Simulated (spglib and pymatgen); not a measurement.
Space group P6/mmm (No. 191); a = 5.688 Å, b = 5.688 Å, c = 9.173 Å, α = 90.00°, β = 90.00°, γ = 120.00°

```csv
atom,site,symmetry,x,y,z
Y,1a,6/mmm,0.0000,0.0000,0.0000
Mn,6i,2mm,0.5000,0.5000,0.2469
Sn,2d,-6m2,0.3333,0.6667,0.5000
Sn,2c,-6m2,0.3333,0.6667,0.0000
Sn,2e,6mm,0.0000,0.0000,0.3357
```

Problem. How many optical modes are there at Γ, of which symmetry, and which show in IR and Raman spectra?

Solution. Point group 6/mmm, 13 atoms in the primitive cell, 39 modes. Γ = 2A1g + 3B1g + B2g + 3E1g + 3E2g + 5A2u + B1u + B2u + 6E1u + E2u. Acoustic: A2u + E1u. IR active: 4A2u + 5E1u. Raman active: 2A1g + 3E1g + 3E2g. Silent: 3B1g + B2g + B1u + B2u + E2u. (Labels as in phonopy's character tables, standard setting.)

The structure is the DFT-relaxed one (GGA, GGA+U or r2SCAN) of Materials Project entry mp-22260. (spglib and pymatgen; tolerance 0.01 Å.)
